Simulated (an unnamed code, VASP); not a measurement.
# Cross-check of SiGeH2 between VASP and the unnamed code

One calculation is typed for both programs; each brings its own data sets. How far apart do they land? The cell is taken from a series of runs on this material, whose earlier steps may have relaxed, scaled, displaced or heated it; both programs get it as it stands.

Method: plane waves, with VASP 6.6.1 beside it; PBE0, in the unnamed code.

## 1. Set-up

The cell holds 4 atoms: 1 Si, 1 Ge and 2 H. Cell: a = 3.973 Å, b = 3.973 Å, c = 30.700 Å, α = 90.0°, β = 90.0°, γ = 120.0°. Vacuum lies along c.

## 2. The unnamed code: single point, PBE0

The unnamed code runs on its PAW soft_1 files.

A single point takes one fixed geometry, so differences don't come from the geometry; what else differs is listed under the comparison.

Input file input.yaml:

```yaml
crystal:
  lattice:
    - [3.9728191049, 0.0, 0.0]
    - [-1.9864095525, 3.4405622695, 0.0]
    - [0.0, 0.0, 30.7]
  atoms:
    - { symbol: Si, position: [0.3333333333, 0.6666666667, 0.5125844937] }
    - { symbol: Ge, position: [0.6666666667, 0.3333333333, 0.4890252892] }
    - { symbol: H, position: [0.3333333333, 0.6666666667, 0.5614593608] }
    - { symbol: H, position: [0.6666666667, 0.3333333333, 0.4385406392] }
  periodic: [true, true, false]
kpoints:
  mp_grid: { grid: [3, 3, 1] }
  band_path:
    path: [[0.0, 0.0, 0.0], [0.5, 0.0, 0.0], [0.3333333333, 0.3333333333, 0.0]]
    npoints: 1
hamiltonian:
  xc: pbe0
  pseudopotentials: { kind: paw, paw: { folder: soft_1 } }
scf:
  occupations: { method: fixed }
  n_extra_bands: 5
output:
  eigenvalues: true
```

Run with:

```console
$ dft run input.yaml --threads 4 --pin off --max-ram 17510MiB --backend cpu --events-out ev --progress --plain --runs-dir out
```

Numbers of over 12 decimals in the logs are rounded to 6 here.

The log of the run:

```text
scf.n_extra_bands = 5 over 10 filled bands (N_el = 20.0): the run solves 15 bands
Engine: dft, x86_64-unknown-linux-gnu
Pseudopotentials: kind: paw
Pseudopotential: Si, paw, valence charge 4, recommended cutoff 420 eV (normal), soft_1/Si.paw
Pseudopotential: Ge, paw, valence charge 14, recommended cutoff 420 eV (normal), soft_1/Ge.paw
Pseudopotential: H, paw, valence charge 1, recommended cutoff 420 eV (normal), soft_1/H.paw
Functional definition: PBE0
  parameter a = 0.25
  parameter kappa = 0.804
  parameter beta = 0.066725
  exchange = (1 - a)*pbe_x(kappa = kappa, mu = beta*pi^2/3) + a*exact_x
  correlation = pbe_c(beta = beta)
davidson cushion auto → on  (no smearing: the cushion is to keep the highest requested band from converging to the state above it; pin scf.eigensolver.cushion to override)
Crystal: 4 atoms, lattice volume = 419.630 Å³
Basis set: ecut = 420 eV, 8251 PW (Γ)
Bands: 15, of which v1, the nominal top of the filled ones, is band 10 counted from 1 (9 counted from 0)
Symmetry: 6 space group operations
Space group: P3m1 (ITA 156), of the structure as read, at distance tolerance 7.5e-5 Å
k-points: 3 of 9 (time reversal used)
Non-local potential: Si, projectors of the file, l = 0: 2, l = 1: 2, l = 2: 1
Non-local potential: Ge, projectors of the file, l = 0: 2, l = 1: 2, l = 2: 3, l = 3: 1
Non-local potential: H, projectors of the file, l = 0: 2, l = 1: 1
PAW form: soft (Blöchl's): semilocal exchange-correlation on the pseudo side does not see the compensation charge
PAW frozen core: Si, regenerated for the run's functional, and the local potential with it (the file was generated under x = pbe(κ = 0.804, μ = 0.219515), c = pbe(β = 0.066725))
PAW frozen core: Ge, regenerated for the run's functional, and the local potential with it (the file was generated under x = pbe(κ = 0.804, μ = 0.219515), c = pbe(β = 0.066725))
PAW one-centre angular grid: Si, 110 points (default); XC on 64 Gauss nodes
PAW one-centre angular grid: Ge, 590 points (default); XC on 64 Gauss nodes
PAW one-centre angular grid: H, 110 points (default); XC on 64 Gauss nodes
Initial density: superposition of atomic densities (neutral atoms: chi_scale 0, normalization atom)
Initial wavefunctions: pseudopotential atomic-orbital guess
Functional: x = pbe(κ = 0.804, μ = 0.219515), c = pbe(β = 0.066725), warm-up for x = 0.75 pbe(κ = 0.804, μ = 0.219515) + 0.25 exact, c = pbe(β = 0.066725)
iter 1 solved again at ethr=1.09e-2 eV; its pass at ethr=1.00e-1 eV (dr2=2.18e0 eV) is discarded
SCF iter   1: F=—  HF=-4962.590409 eV  |F-HF|=—  |Δ(HF+E_count)|=         —  Δρ=2.45e-2  dr2=2.22e0  ethr=1.09e-2  ⟨swp⟩=4.0  Hψ=269  notcnv=0
preconditioner: auto → none  [insulator: Δε(μ)=1.940 eV  Ē_g=9.921 eV  n_scr=16 (ndim 8)  ℏωp=5.7 eV  f_vac=0.780]
SCF iter   2: F=—  HF=-4961.993850 eV  |F-HF|=—  |Δ(HF+E_count)|=   5.97e-1  Δρ=9.70e-3  dr2=3.45e-1  ethr=1.09e-2  ⟨swp⟩=3.3  Hψ=110  notcnv=0
SCF iter   3: F=—  HF=-4961.958588 eV  |F-HF|=—  |Δ(HF+E_count)|=   3.53e-2  Δρ=2.71e-3  dr2=2.16e-1  ethr=1.73e-3  ⟨swp⟩=6.3  Hψ=146  notcnv=0  defer=1
iter 4 solved again at ethr=3.82e-5 eV; its pass at ethr=1.08e-3 eV (dr2=7.64e-3 eV) is discarded
SCF iter   4: F=—  HF=-4961.918356 eV  |F-HF|=—  |Δ(HF+E_count)|=   4.02e-2  Δρ=1.21e-3  dr2=8.09e-3  ethr=3.82e-5  ⟨swp⟩=6.0  Hψ=257  notcnv=0  defer=1
SCF iter   5: F=—  HF=-4961.917375 eV  |F-HF|=—  |Δ(HF+E_count)|=   9.81e-4  Δρ=4.24e-4  dr2=3.89e-4  ethr=3.82e-5  ⟨swp⟩=4.0  Hψ=125  notcnv=0  defer=1
SCF iter   6: F=-4961.917424 eV  HF=-4961.917432 eV  |F-HF|=8.76e-6  |Δ(HF+E_count)|=   5.76e-5  Δρ=1.32e-4  dr2=4.87e-5  ethr=1.94e-6  ⟨swp⟩=4.3  Hψ=159  notcnv=0  defer=1
SCF 1 stopped early in 6 iterations: F = -4961.917424 eV  dr2 = 4.87e-5
  greatest PAW one-centre occupation: 0.998 electrons in one spin orbital (limit 2), on the Ge atom at site 1 (counted from 0), in its partial waves of l = 2
Initial density: handed on by an earlier stage of this run
Initial wavefunctions: those handed on with the density
Functional: x = 0.75 pbe(κ = 0.804, μ = 0.219515) + 0.25 exact, c = pbe(β = 0.066725)
Exchange kernel: α = 0.2500, full range, Wigner–Seitz truncation, v(0) = 7470.7610 eV·Å³, q-mesh 3×3×1, nearest image of the exchange supercell L = 11.92 Å, pair-density grid 15×15×120, without the augmentation charges, whose exchange is taken in its separable form by FFT convolution over the k-point mesh (sized by the pseudopotential files, 24×24×216 at the most)
Frozen-core exchange: fock
SCF iter   1: F=—  HF=-4963.588700 eV  |F-HF|=—  |Δ(HF+E_count)|=         —  Δρ=2.26e-3  dr2=9.37e-3  ethr=2.43e-6  ⟨swp⟩=16.0  Hψ=329  notcnv=1
preconditioner: auto → none  [insulator: Δε(μ)=3.358 eV  Ē_g=11.326 eV  n_scr=16 (ndim 8)  ℏωp=5.7 eV  f_vac=0.807]
SCF iter   2: F=—  HF=-4963.580171 eV  |F-HF|=—  |Δ(HF+E_count)|=   8.53e-3  Δρ=5.94e-4  dr2=1.87e-3  ethr=2.43e-6  ⟨swp⟩=4.3  Hψ=191  notcnv=0
SCF iter   3: F=—  HF=-4963.579980 eV  |F-HF|=—  |Δ(HF+E_count)|=   1.91e-4  Δρ=2.29e-4  dr2=8.10e-4  ethr=2.43e-6  ⟨swp⟩=4.0  Hψ=135  notcnv=0
SCF iter   4: F=—  HF=-4963.587499 eV  |F-HF|=—  |Δ(HF+E_count)|=   7.52e-3  Δρ=2.99e-4  dr2=1.71e-4  ethr=5.50e-7  ⟨swp⟩=6.3  Hψ=212  notcnv=0  defer=1
SCF iter   5: F=—  HF=-4963.587425 eV  |F-HF|=—  |Δ(HF+E_count)|=   7.49e-5  Δρ=3.69e-5  dr2=2.63e-5  ethr=5.50e-7  ⟨swp⟩=3.3  Hψ=125  notcnv=0  defer=1
SCF iter   6: F=-4963.587578 eV  HF=-4963.587582 eV  |F-HF|=3.30e-6  |Δ(HF+E_count)|=   1.57e-4  Δρ=4.49e-5  dr2=5.94e-6  ethr=2.86e-8  ⟨swp⟩=5.3  Hψ=193  notcnv=0  defer=4
SCF 2 stopped early in 6 iterations: F = -4963.587578 eV  dr2 = 5.94e-6
hybrid outer 1: dexx = +8.943e-3 eV, tail = 4.80e-5 eV
Exchange kernel: α = 0.2500, full range, Wigner–Seitz truncation, v(0) = 7470.7610 eV·Å³, q-mesh 3×3×1, nearest image of the exchange supercell L = 11.92 Å, pair-density grid 15×15×120, without the augmentation charges, whose exchange is taken in its separable form by FFT convolution over the k-point mesh (sized by the pseudopotential files, 24×24×216 at the most)
Frozen-core exchange: fock
SCF iter   1: F=—  HF=-4963.587717 eV  |F-HF|=—  |Δ(HF+E_count)|=         —  Δρ=2.16e-5  dr2=2.44e-6  ethr=1.20e-6  ⟨swp⟩=2.7  Hψ=104  notcnv=0
preconditioner: auto → none  [insulator: Δε(μ)=3.403 eV  Ē_g=11.332 eV  n_scr=16 (ndim 8)  ℏωp=5.7 eV  f_vac=0.808]
SCF iter   2: F=—  HF=-4963.587717 eV  |F-HF|=—  |Δ(HF+E_count)|=   7.91e-8  Δρ=5.30e-6  dr2=2.68e-7  ethr=8.69e-9  ⟨swp⟩=5.0  Hψ=174  notcnv=0
iter 3 solved again at ethr=7.53e-11 eV; its pass at ethr=9.64e-10 eV (dr2=1.51e-8 eV) is discarded
SCF iter   3: F=-4963.587717 eV  HF=-4963.587717 eV  |F-HF|=9.48e-9  |Δ(HF+E_count)|=   4.19e-7  Δρ=1.76e-6  dr2=1.78e-8  ethr=7.53e-11  ⟨swp⟩=3.7  Hψ=262  notcnv=0
SCF 3 converged in 3 iterations: F = -4963.587717 eV  dr2 = 1.78e-8
hybrid outer 2: dexx = +6.152e-7 eV, tail = 5.68e-8 eV, Δε = 2.58e-3 eV (about 1.55e-4 eV left of the loop's levels)
NSCF: frozen V_eff on 3 k-points
hybrid SCF converged: 2 outer / 9 inner (+6 warm-up), last move |dexx| = 6.15e-7 eV, tail = 5.68e-8 eV
Stability not checked: this state was not tested for a lower state beside it, because the functional holds exact exchange (a hybrid, or Hartree-Fock), whose exchange loop this test does not read (fock_operator; see scf.lower_state_search)
Free energy (F): -4963.587717 eV
Frozen-core exchange: fock
Harris-Foulkes:  -4963.587717 eV  (|F-HF|=9.48e-9)
Internal energy: -4963.587717 eV  (E = F + TS)
E sigma→0 (E₀):  -4963.587717 eV
Fermi energy:    -5.843764 eV
--- Per-component energies (eV) ---
  E_band       = -433.929935
  E_kinetic    = 158.711019
  E_local      = -20407.473250  (includes V_loc(G=0)·N_el)
  E_nonlocal   = 242.360452
  E_hartree    = 10029.373144
  E_xc         = -111.442681
  E_vxc        = -103.734045  (∫ρ·V_xc dr)
  E_exx        = -72.002363  (= α·E_x^exact, valence–valence)
  E_paw        = -2490.433694  (= ΣΔE_a)
  E_vpaw       = -238.527237  (= ΣTr[D̂ρ^β])
  E_aug_tail   = -0.001844  (compensation charges beyond the density's cutoff)
  E_ewald      = 7687.781339
  E_core_change = -0.459840  (= ΣΔE_core)
  E_smearing   = -0.000000  (= −TS)
  E_closure    = -0.000000  (closes the sum)
  Σ components = -4963.587717   (vs F -4963.587717, Δ=-9.09e-13)
--- Band table (eV) ---
  k-point 0: bands = [... 6 lower, -12.4558, -8.6263, -5.8438, -5.8438, -2.4406, -0.5154, -0.1488, -0.1488, ... 1 higher]
  k-point 1: bands = [... 6 lower, -12.8843, -9.5505, -8.7438, -7.1396, -2.0472, -0.0007, 0.4895, 1.1612, ... 1 higher]
  k-point 2: bands = [... 6 lower, -14.2227, -9.3355, -9.2641, -9.1085, -0.0647, 0.4104, 0.6524, 2.7597, ... 1 higher]
  the weakly bound empty levels are not read free of the cell's end (exact_exchange)
```

Elapsed: 7 s, on 4 threads of AMD EPYC 9R45 (Zen 5), shared host; peak memory 1 GiB.

## 3. VASP: single point, PBE0

The same cell, functional and mesh now go to VASP, with its own data sets.

Lines of VASP's logs that name or quote its potential files are left out.

The run reads the wave functions of an earlier VASP run, which isn't shown here.

Input file INCAR:

```
SYSTEM = SiGeH2
PREC = Accurate
ENCUT = 410
EDIFF = 1E-06
NELM = 100
ISMEAR = 0
SIGMA = 0.01
LREAL = .FALSE.
ALGO = Normal
LHFCALC = .TRUE.
AEXX = 0.25
GGA = PE
LASPH = .TRUE.
NBANDS = 16
PRECFOCK = Fast
LORBIT = 11
LWAVE = .FALSE.
LCHARG = .FALSE.
NCORE = 4
ISIF = 2
LDIPOL = .TRUE.
IDIPOL = 3
DIPOL = 0.5 0.5 0.5
LVHAR = .TRUE.
```

Input file POSCAR:

```
SiGeH2
1.0
    3.9728191049      0.0000000000      0.0000000000
   -1.9864095525      3.4405622695      0.0000000000
    0.0000000000      0.0000000000     30.7000000000
Si Ge H
1 1 2
Direct
    0.3333333333      0.6666666667      0.5125844937
    0.6666666667      0.3333333333      0.4890252892
    0.3333333333      0.6666666667      0.5614593608
    0.6666666667      0.3333333333      0.4385406392
```

Input file KPOINTS:

```
Automatic mesh
0
Gamma
3 3 1
0 0 0
```

PAW data sets: Si, Ge_d and H (PBE family, release 64).

Run with:

```console
$ mpirun -np 4 vasp_std
```

The log of the run:

```text
[banner, memory and clock lines left out]
running    4 mpi-ranks, on    1 nodes
 distrk:  each k-point on    4 cores,    1 groups
 distr:  one band on    4 cores,    1 groups

 POSCAR found type information on POSCAR SiGeH
 POSCAR found :  3 types and       4 ions
 LDA part: xc-table for (Slater+PW92), standard interpolation
 found WAVECAR, reading the header
 POSCAR, INCAR and KPOINTS ok, starting setup
 FFT: planning ... GRIDC
 FFT: planning ... GRID_SOFT
 FFT: planning ... GRID
 reading WAVECAR
 the WAVECAR file was read successfully
 initial charge from wavefunction
 entering main loop
       N       E                     dE             d eps       ncg     rms          rms(c)
DAV:   1    -0.202492890012E+02   -0.20249E+02   -0.67054E-01   136   0.138E+01    0.239E+00
DAV:   2    -0.202521602970E+02   -0.28713E-02   -0.43753E-02   144   0.229E+00    0.176E+00
DAV:   3    -0.202509820536E+02    0.11782E-02   -0.40081E-03   128   0.101E+00    0.106E+00
DAV:   4    -0.202506889939E+02    0.29306E-03   -0.53229E-04   128   0.342E-01    0.625E-01
DAV:   5    -0.202505965680E+02    0.92426E-04   -0.12912E-04   144   0.111E-01    0.359E-01
DAV:   6    -0.202505717595E+02    0.24808E-04   -0.40337E-05   128   0.466E-02    0.207E-01
DAV:   7    -0.202505636242E+02    0.81354E-05   -0.75961E-06   144   0.225E-02    0.120E-01
DAV:   8    -0.202505600993E+02    0.35249E-05   -0.11736E-06   104   0.125E-02    0.698E-02
DAV:   9    -0.202505585679E+02    0.15313E-05   -0.46706E-07   112   0.785E-03    0.400E-02
DAV:  10    -0.202505579475E+02    0.62042E-06   -0.23260E-07    88   0.473E-03
   1 F= -.20250558E+02 E0= -.20250558E+02  d E =-.214422E-21
```

From OUTCAR (step 3):

```text
ion  position               nearest neighbor table
   1  0.333  0.667  0.513-   3 1.50   2 2.41   2 2.41   2 2.41
   2  0.667  0.333  0.489-   4 1.55   1 2.41   1 2.41   1 2.41
   3  0.333  0.667  0.561-   1 1.50
   4  0.667  0.333  0.439-   2 1.55

  LATTYP: Found a hexagonal cell.
 ALAT       =     3.9728191049
 C/A-ratio  =     7.7275101608

 Subroutine GETGRP returns: Found  6 space group operations
 (whereof  6 operations were pure point group operations)

The static configuration has the point symmetry C_3v.

 Found      3 irreducible k-points:

   k-points           NKPTS =      3   k-points in BZ     NKDIM =      9   number of bands    NBANDS=     16

   dimension x,y,z NGX =    28 NGY =   28 NGZ =  210
   dimension x,y,z NGXF=    56 NGYF=   56 NGZF=  420

   ENCUT  =  410.0 eV  30.13 Ry    5.49 a.u.   6.56  6.56 50.69*2*pi/ulx,y,z

   NELECT =      20.0000    total number of electrons

 k-points in reciprocal lattice and weights: Automatic mesh
   0.00000000  0.00000000  0.00000000       0.111
   0.33333333  0.00000000  0.00000000       0.667
   0.33333333  0.33333333  0.00000000       0.222

  exchange ACFDT corr.  =         0.00000000  see jH, gK, PRB 81, 115126

 dipolmoment           0.000000      0.000000     -0.002710 electrons x Angstroem

 average (electrostatic) potential at core
       1 -88.5361       2 -74.6738       3 -35.5209       4 -35.6831

 E-fermi :  -4.7478

 k-point     1 :       0.0000    0.0000    0.0000
  band No.  band energies     occupation
    ...
      6     -16.6393      2.00000
      7     -11.3880      2.00000
      8      -7.5538      2.00000
      9      -4.8136      2.00000
     10      -4.8136      2.00000
     11      -1.3439      0.00000
     12       0.5304      0.00000
     13       0.8684      0.00000
     14       0.9441      0.00000
     15       0.9441      0.00000
    ...

 k-point     2 :       0.3333    0.0000    0.0000
  band No.  band energies     occupation
    ...
      6     -15.4199      2.00000
      7     -11.8207      2.00000
      8      -8.4885      2.00000
      9      -7.6754      2.00000
     10      -6.0996      2.00000
     11      -0.9545      0.00000
     12       1.0684      0.00000
     13       1.5509      0.00000
     14       2.2025      0.00000
     15       2.4605      0.00000
    ...

 k-point     3 :       0.3333    0.3333    0.0000
  band No.  band energies     occupation
    ...
      6     -13.8847      2.00000
      7     -13.1595      2.00000
      8      -8.2872      2.00000
      9      -8.1969      2.00000
     10      -8.0417      2.00000
     11       1.0094      0.00000
     12       1.4793      0.00000
     13       1.7198      0.00000
     14       3.8301      0.00000
     15       3.8890      0.00000
    ...

  Total       -0.3622006     -0.3622006     -0.9411969      0.0000000      0.0000000     -0.0000000
  in kB       -1.3829075     -1.3829075     -3.5935564      0.0000000      0.0000000     -0.0000000
  external PRESSURE =      -2.1197905 kB  Pullay stress =       0.0000000 kB

  energy-cutoff  :      410.00
  volume of cell :      419.63
      direct lattice vectors                 reciprocal lattice vectors
     3.972819105  0.000000000  0.000000000     0.251710429  0.145325084  0.000000000
    -1.986409553  3.440562269  0.000000000     0.000000000  0.290650168  0.000000000
     0.000000000  0.000000000 30.700000000     0.000000000  0.000000000  0.032573290

 POSITION                                       TOTAL-FORCE (eV/Angst)
 -----------------------------------------------------------------------------------
     -0.00000      2.29371     15.73634         0.000000     -0.000000      0.019644
      1.98641      1.14685     15.01308        -0.000000      0.000000     -0.045722
     -0.00000      2.29371     17.23680        -0.000000      0.000000     -0.197751
      1.98641      1.14685     13.46320        -0.000000      0.000000      0.223829
 -----------------------------------------------------------------------------------
    total drift:                                0.000001      0.000003      0.000425

  FREE ENERGIE OF THE ION-ELECTRON SYSTEM (eV)
  ---------------------------------------------------
  free  energy   TOTEN  =       -20.2505579475 eV

  energy  without entropy=      -20.2505579475  energy(sigma->0) =      -20.25055795

 vacuum level on the upper side and lower side of the slab         1.052         1.088

 total charge
# of ion       s       p       d       tot
------------------------------------------
    1        0.735   0.973   0.000   1.708
    2        1.062   1.441  10.042  12.545
    3        0.564   0.013   0.000   0.577
    4        0.539   0.012   0.000   0.551
--------------------------------------------------
tot          2.900   2.440  10.042  15.382
```

The k-mesh is coarse for unscreened exact exchange, which converges slowly with it.

## 4. Side by side

Known differences besides the potentials themselves: exact exchange at q = 0 is treated differently, which shows on coarse meshes; VASP keeps PBE cores, the unnamed code makes them for the functional; fixed occupations in the unnamed code, narrow Gaussian smearing in VASP; the unnamed code cuts the interaction across the vacuum, VASP repeats the sheet with a dipole correction (LDIPOL); the cutoff is 420 eV in the unnamed code and 410 eV in VASP; VASP takes a coarser grid for exact exchange (PRECFOCK = Fast). Total energies have different zeros and are not compared.

The two programs side by side:

| quantity | unnamed code | VASP | difference |
| --- | --- | --- | --- |
| gap on the k mesh (eV) | 3.403 | 3.470 | -0.067 |

A gap on the mesh is an upper bound, since the band edges may lie between its points. Where the cell holds vacuum, a pressure given here is an average over it and none of the material.

## 5. What came out

```yaml
difference_in_gap_on_the_k_mesh_single_point_pbe0: -0.067 eV
```

What this shows: The difference in gap on the k mesh is -0.067 eV (single point, PBE0), within the 0.08 eV picked in this series as the mark of a large difference. How closely two codes agree says nothing of how well the functional describes the real material.

[Lines on the potential files, build, host, timing and source positions are cut from VASP's logs without a mark.]

[Logs are printed without paths, hosts, clocks, repeated set-up lines and the standing remarks that a program may print on its own settings, such as how far it seeks lower states.]

[Hosts, paths, dates, database ids (printed as entryN), source tags and the programs' standing remarks are cut or masked in the printed files.]

[VASP runs that did not converge can be left out without a line of their own.]
